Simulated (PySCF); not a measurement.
Gas-phase reaction: InCl₃ + 6 H = InH₃ + 3 HCl

Computed with PySCF (xtb for GFN2) and rigid-rotor harmonic-oscillator thermochemistry at 1 bar. † marks an energy on the PBE0/def2-TZVP geometry and frequencies; other levels use their own. MP2 freezes the core. Open shells (unrestricted): H (multiplicity 2); the rest are closed-shell singlets. GFN2 has no spin-polarisation term. B3LYP is the form with VWN-RPA correlation. In: scalar-relativistic def2 core potential, no spin-orbit coupling. InH₃: computed as isolated molecules; such fragments, hydroxides, amides, oligomers or adducts are transient or little studied in the gas. MP2 isn't extrapolated to the basis-set limit; its ΔH°(298 K) is -863.8 kJ in def2-SVP and -925.2 kJ in def2-TZVPP. The harmonic model lacks anharmonicity and excited electronic states, which grow with temperature; levels with a mode under 35 cm⁻¹ are left out. Soft modes under 120 cm⁻¹ make the harmonic entropy rough for InCl₃.

ΔH° and ΔS° at 298 K: B3LYP/def2-TZVP† -1028 kJ, -240 J/K; GFN2-xTB -1168 kJ, -248 J/K; MP2/def2-SVP† -864 kJ, -240 J/K.

Task: With the heat capacities included, give log10 K (1 bar) at 500, 600, 1000, 1200, 2000 K from B3LYP/def2-TZVP†, GFN2-xTB, MP2/def2-SVP†.

Result: 
```
T (K)  B3LYP/def2-TZVP†  GFN2-xTB  MP2/def2-SVP†
-----  ----------------  --------  -------------
500                94.5     108.7           77.3
600                76.3      88.1           62.0
1000               39.5      46.5           31.0
1200               30.2      36.0           23.1
2000               11.3      14.7            7.0
```
